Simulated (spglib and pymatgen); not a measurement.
Film: Ca3PbO, Pm-3m (No. 221), a = b = c = 4.8459 Å, α = β = γ = 90.00°.

Substrate: Al2O3, R-3c, hexagonal axes (No. 167), a = b = 4.8050 Å, c = 13.1162 Å, α = β = 90.00°, γ = 120.00°; face (100).

Q: How well do low-index faces of Ca3PbO match Al2O3 (100)? Give a small common cell within about 3 % in length and 1 % in angle.

A: This is not unique; one that fits is lattice matching after Zur and McGill, cells up to 250 Å², about 3 % in length and 1 % in angle, strain as put on the film; geometry alone, chemistry at the interface ignored.

```json
[
 {"film face": "(001)", "film meshes": "8", "substrate meshes": "3", "area (Å²)": "189.1", "side 1 (Å)": "4.81", "side 2 (Å)": "39.35", "angle (°)": "90.0", "strain 1 (%)": "-0.8", "strain 2 (%)": "+1.5"},
 {"film face": "(110)", "film meshes": "none", "substrate meshes": "–", "area (Å²)": "–", "side 1 (Å)": "–", "side 2 (Å)": "–", "angle (°)": "–", "strain 1 (%)": "–", "strain 2 (%)": "–"},
 {"film face": "(111)", "film meshes": "none", "substrate meshes": "–", "area (Å²)": "–", "side 1 (Å)": "–", "side 2 (Å)": "–", "angle (°)": "–", "strain 1 (%)": "–", "strain 2 (%)": "–"},
 {"film face": "(211)", "film meshes": "none", "substrate meshes": "–", "area (Å²)": "–", "side 1 (Å)": "–", "side 2 (Å)": "–", "angle (°)": "–", "strain 1 (%)": "–", "strain 2 (%)": "–"}
]
```

Al2O3: Structure: Materials Project mp-1143, relaxed with DFT.

Coordinates from mp-20273 of the Materials Project (computed, not measured). (spglib and pymatgen; tolerance 0.01 Å.)
